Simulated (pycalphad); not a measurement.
Source of the numbers: pycalphad with the COST 507 light-alloy database (1999); pressure 1 atm. The database dates from 1999; later assessments differ in places, in temperatures and in the compounds included. Amounts are mole fractions of atoms.

Q: Give the equilibrium state of Al-12.95Cu (at.%) at 650 K.

A: fcc, fraction 0.615, with 0.50 Cu at.%; ALCU_THETA, fraction 0.385, with 32.9 Cu at.%.

Q: Give the equilibrium state of Al-12.95Cu (at.%) at 850 K.

A: liquid, fraction 0.953, with 13.5 Cu at.%; fcc, fraction 0.047, with 1.6 Cu at.%.

Database names, with the compositions (at.%) that they take in these runs: ALCU_THETA: Al 67 Cu 32.
